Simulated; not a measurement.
## The stack of 2H-MoSe2 under 2H-MoSSe, shifted by a third of the diagonal between two gates

How does the stack of 2H-MoSe2 under 2H-MoSSe, shifted by a third of the diagonal take up charge from its gate?

Main program and level: unnamed code; plane-wave DFT, PBE-D3(BJ), built-in PAW.

### 1. Set-up

The cell holds 6 atoms: 3 Se, 2 Mo and 1 S. Cell: a = 3.285 Å, b = 3.285 Å, c = 51.024 Å, α = 90.0°, β = 90.0°, γ = 120.0°. Regions: layer 1: 2H-MoSe2, 3 atoms (2 Se and 1 Mo); layer 2: 2H-MoSSe, 3 atoms (1 Se, 1 Mo and 1 S). Vacuum lies along c.

### 2. Relaxation

The starting cell is a guess, so the in-plane lattice and the atoms are relaxed first, with the slab cut off from its images along the normal.

Input file input.yaml:

```yaml
crystal:
  lattice:
    - [3.285, 0.0, 0.0]
    - [-1.6425, 2.8448934514, 0.0]
    - [0.0, 0.0, 51.0241350516]
  atoms:
    - { symbol: Se, position: [0.3333333333, 0.6666666667, 0.4017706519] }
    - { symbol: Mo, position: [0.0, 0.0, 0.4363725483] }
    - { symbol: Se, position: [0.3333333333, 0.6666666667, 0.4709744447] }
    - { symbol: Se, position: [0.6666666667, 0.3333333333, 0.5317300067] }
    - { symbol: Mo, position: [0.3333333333, 0.6666666667, 0.5671725569] }
    - { symbol: S, position: [0.6666666667, 0.3333333333, 0.5982293481] }
  periodic: [true, true, false]
kpoints:
  mp_grid: { grid: [12, 12, 1] }
hamiltonian:
  xc: pbe
  dispersion: d3bj
scf:
  occupations: { method: fermi_dirac, width: 0.05 }
  convergence: { dr2_threshold: 1.0e-09 }
relax:
  f_tol: 0.004
  max_steps: 90
  cell: {}
output:
  write_potential: true
  write_density: true
  volumetric_format: npy
```

On the command line:

```sh
> dft run input.yaml --threads 8 --pin off --max-ram 12288MiB --backend cpu --events-out ev --progress --plain --runs-dir out
```

Numbers of over 12 decimals in the logs are rounded to 6 here.

The program printed:

```text
Warning: relax.cell: scf.convergence.dr2_threshold = 1e-9 eV is looser than the 1.49638628556e-10 eV advised for a relaxation that steers and ends on the stress (1e-10 eV for each atom of the cell: 6, times the square of relax.cell.stress_2d_tol = 0.05 N/m over 20.0 Å (the atoms' height at the walk's start and 5 Å past either face), 2.497e-2 GPa, over a crystal's default 0.05). What an SCF threshold leaves in a stress goes as its square root, and in the free energy as the threshold itself, and one threshold admits the most on a small cell: [figures from the program's tests cut] Set scf.convergence.dr2_threshold to 1.49638628556e-10 eV or tighter. [rest of the remark cut]
Engine: dft, aarch64-unknown-linux-gnu
Pseudopotentials: kind: paw
Pseudopotential: Se, paw, valence charge 16, recommended cutoff 420 eV (normal), Se.paw
Pseudopotential: Mo, paw, valence charge 14, recommended cutoff 420 eV (normal), Mo.paw
Pseudopotential: S, paw, valence charge 6, recommended cutoff 420 eV (normal), S.paw
Functional definition: PBE
  parameter kappa = 0.804
  parameter beta = 0.066725
  exchange = pbe_x(kappa = kappa, mu = beta*pi^2/3)
  correlation = pbe_c(beta = beta)
Crystal: 6 atoms, lattice volume = 476.845 Å³
Basis set: ecut = 420 eV, 9507 PW (Γ), exchange–correlation on 48×48×720 points (8 copies of the dense FFT grid, shifted against one another)
Bands: 50, of which v1, the nominal top of the filled ones, is band 41 counted from 1 (40 counted from 0)
Symmetry: 6 space group operations
Space group: P3m1 (ITA 156), of the structure as read, at distance tolerance 7.8e-5 Å
k-points: 19 of 144 (time reversal used)
Non-local potential: Se, projectors of the file, l = 0: 2, l = 1: 2, l = 2: 3, l = 3: 1
Non-local potential: Mo, projectors of the file, l = 0: 3, l = 1: 2, l = 2: 2, l = 3: 1
Non-local potential: S, projectors of the file, l = 0: 2, l = 1: 2, l = 2: 2
PAW form: soft (Blöchl's): semilocal exchange-correlation on the pseudo side does not see the compensation charge
PAW one-centre angular grid: Se, 590 points (default); XC on 64 Gauss nodes
PAW one-centre angular grid: Mo, 590 points (default); XC on 64 Gauss nodes
PAW one-centre angular grid: S, 110 points (default); XC on 64 Gauss nodes
Initial density: superposition of atomic densities (neutral atoms: chi_scale 0, normalization atom), corrected by the library's trained network
Initial wavefunctions: pseudopotential atomic-orbital guess
Functional: x = pbe(κ = 0.804, μ = 0.219515), c = pbe(β = 0.066725)
SCF iter   1: F=—  HF=-27227.710117 eV  |F-HF|=—  |Δ(HF+E_count)|=         —  Δρ=2.86e-3  dr2=1.06e-1  ethr=1.77e-3  ⟨swp⟩=15.6  Hψ=5602  notcnv=0
preconditioner: auto → Resta (q_TF=auto, 2.035 Å⁻¹)  ε∞=2.7  [insulator: Δε(μ)=1.123 eV  Ē_g=7.790 eV  σ=0.050 eV  W_gap=1.00  n_scr=32 (ndim 8)  ℏωp=10.2 eV  f_vac=0.734  D(μ)=0.00/eV (n_scr^D=0)  ε∞_Penn≈2.7  vacuum switching on, ρ_ref=4.4e-3 e/Å³]
SCF iter   2: F=—  HF=-27227.736693 eV  |F-HF|=—  |Δ(HF+E_count)|=   2.66e-2  Δρ=2.91e-3  dr2=3.10e-1  ethr=1.30e-4  ⟨swp⟩=3.8  Hψ=2335  notcnv=0  defer=19
SCF iter   3: F=—  HF=-27227.715751 eV  |F-HF|=—  |Δ(HF+E_count)|=   2.09e-2  Δρ=1.15e-3  dr2=7.28e-3  ethr=1.30e-4  ⟨swp⟩=3.0  Hψ=1578  notcnv=0  defer=19
SCF iter   4: F=—  HF=-27227.719512 eV  |F-HF|=—  |Δ(HF+E_count)|=   3.76e-3  Δρ=9.43e-4  dr2=1.84e-2  ethr=8.88e-6  ⟨swp⟩=3.3  Hψ=1849  notcnv=0  defer=19
SCF iter   5: F=—  HF=-27227.718256 eV  |F-HF|=—  |Δ(HF+E_count)|=   1.26e-3  Δρ=1.19e-4  dr2=2.99e-4  ethr=8.88e-6  ⟨swp⟩=2.7  Hψ=1303  notcnv=0  defer=19
SCF iter   6: F=—  HF=-27227.718232 eV  |F-HF|=—  |Δ(HF+E_count)|=   2.42e-5  Δρ=8.92e-5  dr2=1.80e-4  ethr=3.65e-7  ⟨swp⟩=3.5  Hψ=1724  notcnv=0  defer=19
SCF iter   7: F=—  HF=-27227.718218 eV  |F-HF|=—  |Δ(HF+E_count)|=   1.44e-5  Δρ=3.25e-5  dr2=4.94e-6  ethr=2.19e-7  ⟨swp⟩=2.0  Hψ=1137  notcnv=0  defer=19
SCF iter   8: F=—  HF=-27227.718057 eV  |F-HF|=—  |Δ(HF+E_count)|=   1.61e-4  Δρ=1.65e-5  dr2=3.77e-6  ethr=6.03e-9  ⟨swp⟩=3.6  Hψ=2010  notcnv=0  defer=19
SCF iter   9: F=—  HF=-27227.718057 eV  |F-HF|=—  |Δ(HF+E_count)|=   7.46e-9  Δρ=6.67e-6  dr2=4.76e-7  ethr=4.60e-9  ⟨swp⟩=2.5  Hψ=1268  notcnv=0  defer=19
SCF iter  10: F=—  HF=-27227.718057 eV  |F-HF|=—  |Δ(HF+E_count)|=   2.17e-7  Δρ=2.30e-6  dr2=3.52e-8  ethr=5.81e-10  ⟨swp⟩=3.2  Hψ=1569  notcnv=0  defer=19
SCF iter  11: F=—  HF=-27227.718057 eV  |F-HF|=—  |Δ(HF+E_count)|=   6.42e-8  Δρ=9.14e-7  dr2=6.22e-9  ethr=4.29e-11  ⟨swp⟩=3.6  Hψ=1837  notcnv=0  defer=19
SCF iter  12: F=—  HF=-27227.718057 eV  |F-HF|=—  |Δ(HF+E_count)|=   1.39e-8  Δρ=3.28e-7  dr2=2.14e-9  ethr=7.59e-12  ⟨swp⟩=2.9  Hψ=1561  notcnv=0  defer=19
SCF iter  13: F=—  HF=-27227.718057 eV  |F-HF|=—  |Δ(HF+E_count)|=   4.04e-9  Δρ=3.18e-7  dr2=3.72e-9  ethr=1.22e-12  ⟨swp⟩=11.8  Hψ=6572  notcnv=0
SCF iter  14: F=-27227.718057 eV  HF=-27227.718057 eV  |F-HF|=4.66e-10  |Δ(HF+E_count)|=  1.60e-10  Δρ=1.38e-7  dr2=3.65e-10  ethr=1.22e-12  ⟨swp⟩=8.2  Hψ=5775  notcnv=0
SCF 1 converged in 14 iterations: F = -27227.718057 eV  dr2 = 3.65e-10
  greatest PAW one-centre occupation: 1.000 electrons in one spin orbital (limit 2), on the Se atom at site 2 (counted from 0), in its partial waves of l = 2
relax step   1: F+E_penalty+E_count = -27227.71805747 eV  Δ(F+E_penalty+E_count) = +0.000e0 eV  max|allowed force component| = 1.636e0 eV/Å  Δτ_max = 0.0000 Å  P = -8.499 N/m  Ω = 476.845 Å³  fix = [c, alpha, beta]  reactions: c -0.000 N/m  (14 SCF iters, accepted)
Crystal: 6 atoms, lattice volume = 470.399 Å³
Basis set: ecut = 420 eV, 9375 PW (Γ), exchange–correlation on 48×48×720 points (8 copies of the dense FFT grid, shifted against one another)
Initial density: handed on by an earlier stage of this run
Initial wavefunctions: those handed on with the density
iter 1 solved again at ethr=4.66e-4 eV; its pass at ethr=3.10e-3 eV (dr2=3.82e-1 eV) is discarded
SCF iter   1: F=—  HF=-27227.726089 eV  |F-HF|=—  |Δ(HF+E_count)|=         —  Δρ=7.31e-3  dr2=3.88e-1  ethr=4.66e-4  ⟨swp⟩=2.7  Hψ=6164  notcnv=0
preconditioner: auto → Resta (q_TF=auto, 2.039 Å⁻¹)  ε∞=2.5  [insulator: Δε(μ)=0.723 eV  Ē_g=8.439 eV  σ=0.050 eV  W_gap=1.00  n_scr=32 (ndim 8)  ℏωp=10.3 eV  f_vac=0.742  D(μ)=0.00/eV (n_scr^D=0)  ε∞_Penn≈2.5  vacuum switching on, ρ_ref=5.2e-3 e/Å³]
SCF iter   2: F=—  HF=-27227.707936 eV  |F-HF|=—  |Δ(HF+E_count)|=   1.82e-2  Δρ=5.24e-3  dr2=3.01e-1  ethr=4.66e-4  ⟨swp⟩=4.2  Hψ=1747  notcnv=0
SCF iter   3: F=—  HF=-27227.667436 eV  |F-HF|=—  |Δ(HF+E_count)|=   4.05e-2  Δρ=2.38e-3  dr2=2.27e-2  ethr=3.67e-4  ⟨swp⟩=2.8  Hψ=1565  notcnv=0  defer=18
[...]
SCF iter   8: F=—  HF=-27228.015394 eV  |F-HF|=—  |Δ(HF+E_count)|=   1.09e-5  Δρ=2.17e-5  dr2=1.10e-5  ethr=1.52e-8  ⟨swp⟩=3.5  Hψ=2059  notcnv=0  defer=15
SCF iter   9: F=—  HF=-27228.015396 eV  |F-HF|=—  |Δ(HF+E_count)|=   1.45e-6  Δρ=1.28e-5  dr2=5.18e-6  ethr=1.34e-8  ⟨swp⟩=2.9  Hψ=1277  notcnv=0  defer=15
SCF iter  10: F=—  HF=-27228.015260 eV  |F-HF|=—  |Δ(HF+E_count)|=   1.36e-4  Δρ=5.12e-6  dr2=1.85e-7  ethr=6.31e-9  ⟨swp⟩=2.9  Hψ=1357  notcnv=0  defer=15
SCF iter  11: F=—  HF=-27228.015260 eV  |F-HF|=—  |Δ(HF+E_count)|=   1.37e-7  Δρ=2.75e-6  dr2=4.35e-8  ethr=2.25e-10  ⟨swp⟩=3.3  Hψ=1917  notcnv=0  defer=15
SCF iter  12: F=—  HF=-27228.015260 eV  |F-HF|=—  |Δ(HF+E_count)|=   6.49e-8  Δρ=1.08e-6  dr2=1.38e-8  ethr=5.31e-11  ⟨swp⟩=3.0  Hψ=1575  notcnv=0  defer=16
SCF iter  13: F=—  HF=-27228.015260 eV  |F-HF|=—  |Δ(HF+E_count)|=   8.69e-9  Δρ=3.45e-7  dr2=2.39e-9  ethr=1.69e-11  ⟨swp⟩=3.1  Hψ=1516  notcnv=0  defer=17
SCF iter  14: F=-27228.015260 eV  HF=-27228.015260 eV  |F-HF|=3.64e-12  |Δ(HF+E_count)|=   1.75e-9  Δρ=1.78e-7  dr2=5.10e-10  ethr=1.22e-12  ⟨swp⟩=12.1  Hψ=6836  notcnv=0
SCF 3 converged in 14 iterations: F = -27228.015260 eV  dr2 = 5.10e-10
relax step   3: F+E_penalty+E_count = -27228.01526000 eV  Δ(F+E_penalty+E_count) = -2.972e-1 eV  max|allowed force component| = 3.302e-1 eV/Å  Δτ_max = 0.0949 Å  P = -1.414 N/m  Ω = 466.674 Å³  energy of the carried Pulay correction = +3.013e-4 eV  fix = [c, alpha, beta]  reactions: c -0.000 N/m  (14 SCF iters, accepted)
[...]
relax step   4: F+E_penalty+E_count = -27228.03182891 eV  Δ(F+E_penalty+E_count) = -1.657e-2 eV  max|allowed force component| = 5.824e-2 eV/Å  Δτ_max = 0.0963 Å  P = +0.240 N/m  Ω = 465.907 Å³  energy of the carried Pulay correction = +3.243e-4 eV  fix = [c, alpha, beta]  reactions: c +0.000 N/m  (13 SCF iters, accepted)
[...]
relax step   5: F+E_penalty+E_count = -27228.03205875 eV  Δ(F+E_penalty+E_count) = -2.298e-4 eV  max|allowed force component| = 3.656e-2 eV/Å  Δτ_max = 0.0057 Å  P = +0.088 N/m  Ω = 466.276 Å³  energy of the carried Pulay correction = +3.132e-4 eV  fix = [c, alpha, beta]  reactions: c +0.000 N/m  (10 SCF iters, accepted)
[...]
relax step   6: F+E_penalty+E_count = -27228.03219664 eV  Δ(F+E_penalty+E_count) = -1.379e-4 eV  max|allowed force component| = 8.820e-3 eV/Å  Δτ_max = 0.0079 Å  P = +0.032 N/m  Ω = 466.304 Å³  energy of the carried Pulay correction = +3.123e-4 eV  fix = [c, alpha, beta]  reactions: c +0.000 N/m  (11 SCF iters, accepted)
[...]
relax step   7: F+E_penalty+E_count = -27228.03220395 eV  Δ(F+E_penalty+E_count) = -7.313e-6 eV  max|allowed force component| = 1.307e-3 eV/Å  Δτ_max = 0.0023 Å  P = +0.002 N/m  Ω = 466.378 Å³  energy of the carried Pulay correction = +3.102e-4 eV  fix = [c, alpha, beta]  reactions: c +0.000 N/m  (9 SCF iters, accepted)
Initial wavefunctions: pseudopotential atomic-orbital guess (no wavefunctions were taken with the density)
iter 1 solved again at ethr=2.11e-7 eV; its pass at ethr=3.10e-3 eV (dr2=1.73e-4 eV) is discarded
SCF iter   1: F=—  HF=-27228.031975 eV  |F-HF|=—  |Δ(HF+E_count)|=         —  Δρ=1.50e-5  dr2=1.54e-7  ethr=2.11e-7  ⟨swp⟩=6.6  Hψ=10252  notcnv=0
SCF iter   2: F=—  HF=-27228.031863 eV  |F-HF|=—  |Δ(HF+E_count)|=   1.11e-4  Δρ=7.57e-6  dr2=3.88e-8  ethr=1.87e-10  ⟨swp⟩=4.9  Hψ=2941  notcnv=0
SCF iter   3: F=—  HF=-27228.031863 eV  |F-HF|=—  |Δ(HF+E_count)|=   3.72e-8  Δρ=1.74e-6  dr2=2.00e-8  ethr=4.73e-11  ⟨swp⟩=2.9  Hψ=1805  notcnv=0
SCF iter   4: F=—  HF=-27228.031863 eV  |F-HF|=—  |Δ(HF+E_count)|=   2.81e-9  Δρ=9.66e-7  dr2=3.10e-8  ethr=2.43e-11  ⟨swp⟩=3.0  Hψ=1546  notcnv=0
SCF iter   5: F=—  HF=-27228.031863 eV  |F-HF|=—  |Δ(HF+E_count)|=   1.67e-9  Δρ=4.05e-7  dr2=3.41e-9  ethr=2.43e-11  ⟨swp⟩=2.1  Hψ=1304  notcnv=0
SCF iter   6: F=-27228.031863 eV  HF=-27228.031863 eV  |F-HF|=4.55e-10  |Δ(HF+E_count)|=  4.44e-10  Δρ=1.48e-7  dr2=3.42e-10  ethr=1.22e-12  ⟨swp⟩=15.2  Hψ=7885  notcnv=0
SCF 8 converged in 6 iterations: F = -27228.031863 eV  dr2 = 3.42e-10
relax step   8: F+E_penalty+E_count = -27228.03186349 eV  Δ(F+E_penalty+E_count) = +3.405e-4 eV  max|allowed force component| = 1.277e-3 eV/Å  Δτ_max = 0.0000 Å  P = +0.005 N/m  Ω = 466.378 Å³  fix = [c, alpha, beta]  reactions: c +0.000 N/m  stress off target by 4.83e-3 N/m on what of the cell is left free  SCF on the basis re-selected at this cell (its energy is not comparable with the rows above)  (6 SCF iters)
basis re-selected at this cell: Δ(F+E_penalty+E_count) = +3.405e-4 eV, ΔP = +0.003 N/m vs the last step (what re-selecting the basis moved, of the pressure what is left beyond the Pulay correction that the steps carried, after the strain that the cell walked since its last selection, with what the two solves' SCF thresholds leave and, on support functions, any second-order correction that the steps lacked; it is no m [...]
SCF converged after 6 iterations
Free energy (F): -27228.031863 eV
Harris-Foulkes:  -27228.031863 eV  (|F-HF|=4.55e-10)
Internal energy: -27228.031863 eV  (E = F + TS)
E sigma→0 (E₀):  -27228.031863 eV
Entropy (-TS):   -0.000001 eV (-0.000 meV/atom)
Fermi energy:    -4.837709 eV
--- Per-component energies (eV) ---
  E_band       = -2725.648802
  E_kinetic    = 1348.161139
  E_local      = -609221.396235  (includes V_loc(G=0)·N_el)
  E_nonlocal   = -1472.388469
  E_hartree    = 303549.642380
  E_xc         = -778.963210
  E_vxc        = -843.087056  (∫ρ·V_xc dr)
  E_paw        = -12736.885157  (= ΣΔE_a)
  E_vpaw       = 363.778741  (= ΣTr[D̂ρ^β])
  E_aug_tail   = -0.001723  (compensation charges beyond the density's cutoff)
  E_ewald      = 292086.217285
  E_disp       = -2.417872  (pairwise vdW)
  E_smearing   = -0.000001  (= −TS)
  E_closure    = 0.000000  (closes the sum)
  Σ components = -27228.031863   (vs F -27228.031863, Δ=0.00e0)
--- Forces (eV/Å), atoms counted from 1 ---
  atom   1  Se     0.00000000     0.00000000    -0.00001056
  atom   2  Mo    -0.00000000    -0.00000000    -0.00059985
  atom   3  Se     0.00000000     0.00000000     0.00127593
  atom   4  Se     0.00000000     0.00000000     0.00126389
  atom   5  Mo     0.00000000     0.00000000    -0.00121858
  atom   6  S      0.00000000     0.00000000    -0.00071542
  max |Σ_I F_I| component: 4.58e-6 eV/Å
--- 2D stress c σ (N/m, compression-positive) ---
        0.004829       0.000000      -0.000000
        0.000000       0.004829       0.000000
       -0.000000       0.000000       0.000000
  P = ½ c Tr σ = 0.0048 N/m
--- Band table (eV; the first three rows and the last of 19) ---
  k-point 0: bands = [... 37 lower, -6.6314, -6.6314, -5.9391, -5.3856, -2.8785, -2.8785, -2.6594, -2.6594, ... 5 higher]
  k-point 1: bands = [... 37 lower, -6.7967, -6.4422, -5.9196, -5.4960, -3.0489, -2.9203, -2.8616, -2.7851, ... 5 higher]
  k-point 2: bands = [... 37 lower, -6.9707, -6.4715, -6.0572, -5.8704, -3.6169, -3.3426, -3.1127, -3.0765, ... 5 higher]
  k-point 18: bands = [... 37 lower, -7.8075, -7.8039, -5.7071, -5.5826, -4.1356, -3.9343, -3.2089, -2.8721, ... 5 higher]
  the weakly bound empty levels are not read free of the cell's end (no_gap_told)
--- Relaxed structure (7 steps of the walk, 6 accepted, 1 SCFs on fresh bases) ---
  F+E_penalty+E_count = -27228.03186349 eV   max|allowed force component| = 1.277e-3 eV/Å   (the final SCF, on the basis selected at the relaxed cell)
  cell:  # Å, volume = 466.3777 Å³
    - [3.248746, 0, 0]
    - [-1.624373, 2.813496, 0]
    - [0, 0, 51.0241350516]
  atoms:
    - { symbol: Se, position: [0.333333, 0.666667, 0.405725] }
    - { symbol: Mo, position: [-1.7701659532804962e-17, -1.792758627043473e-17, 0.438789] }
    - { symbol: Se, position: [0.333333, 0.666667, 0.471784] }
    - { symbol: Se, position: [0.666667, 0.333333, 0.531205] }
    - { symbol: Mo, position: [0.333333, 0.666667, 0.564458] }
    - { symbol: S, position: [0.666667, 0.333333, 0.594288] }
```

It took 64 s on 8 threads of Arm Neoverse V2, shared host; peak memory 1.5 GiB.

The steps of the relaxation:

```
step  energy less that of the first step (eV)  largest force component (eV/Å)  volume (Å³)
   1                                   0.0000                          1.6362       476.84
   2                                   0.0526                          2.6894       470.40
   3                                  -0.2972                          0.3302       466.67
   4                                  -0.3138                          0.0582       465.91
   5                                  -0.3140                          0.0366       466.28
   6                                  -0.3141                          0.0088       466.30
   7                                  -0.3141                          0.0013       466.38
  8*                                  -0.3138                          0.0013       466.38
```

Relaxation steps marked * repeat the geometry before them on a plane-wave basis chosen anew for their cell, so energy and pressure can jump there. Relaxation step 2 was tried and not accepted.

The run keeps the 6 symmetry operations that it works with, so distortions that break them were not tested.

```
cell as run  before  after  change
      a (Å)   3.285  3.249  -1.1 %
      b (Å)   3.285  3.249  -1.1 %
```

The atoms that moved most (Å, along periodic axes as changes of fractional coordinates times the final cell, across vacuum about the mean position):

```csv
atom,dx,dy,dz,length
Se1,0.000,0.000,0.202,0.202
S6,0.000,0.000,-0.201,0.201
Mo5,0.000,0.000,-0.139,0.139
Mo2,0.000,0.000,0.123,0.123
Se3,0.000,0.000,0.041,0.041
Se4,0.000,0.000,-0.027,0.027
```

The relaxed structure:

```xyz
6
Lattice="3.2487 0.0000 0.0000 -1.6244 2.8135 0.0000 0.0000 0.0000 51.0241" Properties=species:S:1:pos:R:3
Se    0.0000    1.8757   20.7018
Mo    0.0000    0.0000   22.3888
Se    0.0000    1.8757   24.0724
Se    1.6244    0.9378   27.1043
Mo    0.0000    1.8757   28.8010
S     1.6244    0.9378   30.3230
```

The lattice constant a goes from 3.285 to 3.249 Å.

(Continued in part 2 of 4.)

[Logs are printed without paths, hosts, clocks, repeated set-up lines and the standing remarks that a program may print on its own settings, such as how far it seeks lower states.]

[Hosts, paths, dates, database ids (printed as entryN), source tags and the programs' standing remarks are cut or masked in the printed files.]

[Maps of the electrostatic potential energy from the program leave out the sawtooth potential of an applied field or a dipole correction, so their vacuum need not be flat; planar profiles and work functions include it.]
